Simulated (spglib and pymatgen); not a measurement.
Space group Cmcm (No. 63); a = 4.7566 Å, b = 16.5486 Å, c = 13.3166 Å, α = 90.00°, β = 90.00°, γ = 90.00°

```json
[
 {"atom": "Ce", "site": "4c", "symmetry": "m2m", "x": "0.0000", "y": "0.6023", "z": "0.2500"},
 {"atom": "Ce", "site": "8f", "symmetry": "m..", "x": "0.0000", "y": "0.3990", "z": "0.0944"},
 {"atom": "Sn", "site": "8f", "symmetry": "m..", "x": "0.0000", "y": "0.0739", "z": "0.0757"},
 {"atom": "Sn", "site": "4c", "symmetry": "m2m", "x": "0.0000", "y": "0.0399", "z": "0.7500"},
 {"atom": "Sn", "site": "8f", "symmetry": "m..", "x": "0.0000", "y": "0.7441", "z": "0.0660"},
 {"atom": "Sn", "site": "4c", "symmetry": "m2m", "x": "0.0000", "y": "0.2324", "z": "0.2500"},
 {"atom": "Ru", "site": "4c", "symmetry": "m2m", "x": "0.0000", "y": "0.1985", "z": "0.7500"}
]
```

**Question.** Decompose the zone-centre vibrations into irreducible representations and say which are IR or Raman active.

**Answer.** Point group mmm, 20 atoms in the primitive cell, 60 modes. Γ = 10Ag + 7B1g + 3B2g + 10B3g + 3Au + 10B1u + 10B2u + 7B3u. Acoustic: B1u + B2u + B3u. IR active: 9B1u + 9B2u + 6B3u. Raman active: 10Ag + 7B1g + 3B2g + 10B3g. Silent: 3Au. (Labels as in phonopy's character tables, standard setting.)

Coordinates from mp-1105483 of the Materials Project (computed, not measured). Analysis: spglib and pymatgen, 0.01 Å.
